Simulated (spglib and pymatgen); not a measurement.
## Nd₂SO₂ structure problem

```
Nd2SO2
1.0
    3.96867     0.00000     0.00000
   -1.98433     3.43697     0.00000
    0.00000     0.00000     6.82766
Nd S O
2 1 2
Direct
  0.66667   0.33333   0.71919
  0.33333   0.66667   0.28081
  0.00000   0.00000   0.00000
  0.33333   0.66667   0.62907
  0.66667   0.33333   0.37093
```

Question: Give the reciprocal lattice vectors (with 2π) and the volume of the Brillouin zone.

Answer: rows in 1/Å:
```
1.5832  0.9141  0.0000
0.0000  1.8281  0.0000
0.0000  0.0000  0.9203
```

Zone volume 2.663 Å⁻³.

Question: Reduce the Γ-centred 12×12×4 Monkhorst–Pack mesh by symmetry and time reversal: how many points are left?

Answer: 69 of 576.

The structure is the DFT-relaxed one (GGA, GGA+U or r2SCAN) of Materials Project entry mp-3211. Analysis: spglib and pymatgen, 0.01 Å.
